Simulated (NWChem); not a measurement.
A series in which one site is exchanged, each optimised at B3LYP/6-31G* with NWChem, gas phase unless a solvent is named. Pople sets run with spherical d functions. This build's default masses of Se (78.918 u) and Br (79.917 u) are each other's, which moves their modes by up to 0.6 %.

A: FC1(F)CC1 (C3H4F2; site = F)
B: FC1(CC1)Cl (C3H4ClF; site = Cl)
C: FC1(Br)CC1 (C3H4BrF; site = Br)
D: FC1CC1 (C3H5F; site = H)

```csv
quantity,A,B,C,D
"orbital gap (eV), B3LYP/6-31G*",9.91,8.05,…,9.97
"highest harmonic frequency (cm⁻¹), B3LYP/6-31G*",3258,3258,3258,3245
"vertical ionisation energy, ΔSCF, CAM-B3LYP/def2-SVP (eV)",10.95,10.46,…,10.77
"static polarisability, CAM-B3LYP/def2-SVPD (bohr³)",36.7,49.7,…,35.9
```

### Question
Complete the blanks.

### Answer

- orbital gap (eV), B3LYP/6-31G*, C: 6.94
- vertical ionisation energy, ΔSCF, CAM-B3LYP/def2-SVP (eV), C: 10.21
- static polarisability, CAM-B3LYP/def2-SVPD (bohr³), C: 57.3
